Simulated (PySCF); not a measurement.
Gas-phase reaction: 4 CCl₃ + C₂H₆ = 6 CHCl₂

Method: PySCF energies plus ideal-gas RRHO corrections (1 bar). † marks an energy on the PBE0/def2-TZVP geometry and frequencies; other levels use their own. CCSD(T) freezes the core. 6-31G* has spherical d functions here. Open shells (unrestricted): CCl₃ (multiplicity 2), CHCl₂ (multiplicity 2); the rest are closed-shell singlets. B3LYP is the form with VWN-RPA correlation. CHCl₂: computed as isolated molecules; such fragments, hydroxides, amides, oligomers or adducts are transient or little studied in the gas. CCSD(T) isn't extrapolated to the basis-set limit; its ΔH°(298 K) is 339.1 kJ in def2-SVP and 317.2 kJ in def2-TZVPP. The harmonic model lacks anharmonicity and excited electronic states, which grow with temperature; levels with a mode under 35 cm⁻¹ are left out. Internal rotation in C₂H₆ is treated as a harmonic vibration of one conformer, which makes the entropy rough.

```
level                ΔE electronic, kJ  ΔH°(298 K), kJ  ΔS°(298 K), J/K  ΔG°(2500 K), kJ
-------------------  -----------------  --------------  ---------------  ---------------
B3LYP/6-31G*                       315             296              252             -320
B3LYP/def2-TZVP†                   307             286              256             -347
BLYP/def2-TZVP†                    302             281              256             -351
CCSD(T)/def2-SVP†                  360             339              256             -293
CCSD(T)/def2-TZVPP†                338             317              256             -315
PBE/def2-SVP                       358             338              255             -288
PBE0/def2-QZVP†                    321             300              256             -332
r2SCAN/def2-TZVP†                  317             296              256             -337
LDA/def2-TZVP†                     409             388              256             -245
```
ΔH° is lowest at BLYP/def2-TZVP† and highest at LDA/def2-TZVP†. No reference value is set beside these.
